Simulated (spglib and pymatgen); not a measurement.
```
CELL_PARAMETERS angstrom
     -2.13273     2.13273     4.98224
      2.13273    -2.13273     4.98224
      2.13273     2.13273    -4.98224
ATOMIC_POSITIONS crystal
  La 0.99929 0.99929 0.00000
  Si 0.41773 0.41773 0.00000
  Si 0.26066 0.76066 0.50000
  Si 0.76066 0.26066 0.50000
  Ru 0.65565 0.65565 0.00000
```

**Question.** Give the reciprocal lattice vectors (with 2π) and the volume of the Brillouin zone.

**Answer.** rows in 1/Å:
```
0.0000  1.4730  0.6306
1.4730  0.0000  0.6306
1.4730  1.4730  0.0000
```

Zone volume 2.736 Å⁻³.

**Question.** How many irreducible k-points remain of a Γ-centred 11×11×11 mesh, with time reversal?

**Answer.** 126 of 1331.

Coordinates from mp-1069594 of the Materials Project (computed, not measured). By spglib and pymatgen, symprec 0.01 Å.
